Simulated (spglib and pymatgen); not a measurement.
Space group Pbam (No. 55); a = 5.962 Å, b = 11.530 Å, c = 3.564 Å, α = β = γ = 90.00°

| atom | site | symmetry | x | y | z |
|---|---|---|---|---|---|
| Ho | 4g | ..m | 0.1281 | 0.1503 | 0.0000 |
| B | 4h | ..m | 0.2891 | 0.3141 | 0.5000 |
| B | 4h | ..m | 0.3640 | 0.4700 | 0.5000 |
| B | 4h | ..m | 0.3872 | 0.0468 | 0.5000 |
| B | 4h | ..m | 0.4747 | 0.1915 | 0.5000 |
| Os | 4g | ..m | 0.1413 | 0.4065 | 0.0000 |

Task: List the spots of the zero-order Laue zone for the beam along [110].

Result: one of each Friedel pair, out to 0.94 1/Å (kinematic intensities, thin crystal, no double diffraction; above 0.5 % of the strongest):

```csv
hkl,g (1/Å),d (Å),I (%)
1 -1 0,0.189,5.296,1.5
001,0.281,3.564,49
002,0.561,1.782,100
3 -3 0,0.566,1.765,6.6
1 -1 2,0.592,1.689,0.5
1 -1 -2,0.592,1.689,0.5
3 -3 1,0.632,1.582,1.4
3 -3 -1,0.632,1.582,1.4
4 -4 0,0.755,1.324,13
3 -3 2,0.797,1.254,3.1
3 -3 -2,0.797,1.254,3.1
4 -4 1,0.806,1.241,17
4 -4 -1,0.806,1.241,17
003,0.842,1.188,14
4 -4 2,0.941,1.063,8.5
4 -4 -2,0.941,1.063,8.5
```

The structure is the DFT-relaxed one (GGA, GGA+U or r2SCAN) of Materials Project entry mp-1190601. Worked out with spglib and pymatgen to 0.01 Å.
